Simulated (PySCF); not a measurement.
Gas-phase reaction: F2 + 2 C2H3 (vinyl) → 2 CHF + C2H4

Energies from PySCF (xtb for GFN2), thermal terms from the rigid-rotor harmonic-oscillator model, ideal gas at 1 bar. † marks an energy on the PBE0/def2-TZVP geometry and frequencies; other levels use their own. Open shells (unrestricted): C2H3 (vinyl) (multiplicity 2); the rest are closed-shell singlets. GFN2 has no spin-polarisation term. B3LYP is the form with VWN-RPA correlation. CHF: computed as isolated molecules; such fragments, hydroxides, amides, oligomers or adducts are transient or little studied in the gas. The harmonic model lacks anharmonicity and excited electronic states, which grow with temperature; levels with a mode under 35 cm⁻¹ are left out.

ΔH° and ΔS° at 298 K: B3LYP/def2-TZVP† -230 kJ, -4 J/K; GFN2-xTB -200 kJ, -7 J/K; M06-2X/def2-TZVP† -260 kJ, -4 J/K; PBE/def2-TZVP† -195 kJ, -4 J/K; PBE0/def2-QZVP† -211 kJ, -4 J/K.

### Question
With the heat capacities included, give log10 K (1 bar) at 500, 800, 1200, 1600, 2500 K from B3LYP/def2-TZVP†, GFN2-xTB, M06-2X/def2-TZVP†, PBE/def2-TZVP†, PBE0/def2-QZVP†.

### Answer
```json
[
 {"T (K)": "500", "B3LYP/def2-TZVP†": "23.8", "GFN2-xTB": "20.5", "M06-2X/def2-TZVP†": "26.9", "PBE/def2-TZVP†": "20.1", "PBE0/def2-QZVP†": "21.8"},
 {"T (K)": "800", "B3LYP/def2-TZVP†": "14.6", "GFN2-xTB": "12.5", "M06-2X/def2-TZVP†": "16.6", "PBE/def2-TZVP†": "12.4", "PBE0/def2-QZVP†": "13.4"},
 {"T (K)": "1200", "B3LYP/def2-TZVP†": "9.5", "GFN2-xTB": "8.0", "M06-2X/def2-TZVP†": "10.8", "PBE/def2-TZVP†": "8.0", "PBE0/def2-QZVP†": "8.7"},
 {"T (K)": "1600", "B3LYP/def2-TZVP†": "7.0", "GFN2-xTB": "5.7", "M06-2X/def2-TZVP†": "7.9", "PBE/def2-TZVP†": "5.8", "PBE0/def2-QZVP†": "6.3"},
 {"T (K)": "2500", "B3LYP/def2-TZVP†": "4.1", "GFN2-xTB": "3.2", "M06-2X/def2-TZVP†": "4.8", "PBE/def2-TZVP†": "3.4", "PBE0/def2-QZVP†": "3.7"}
]
```
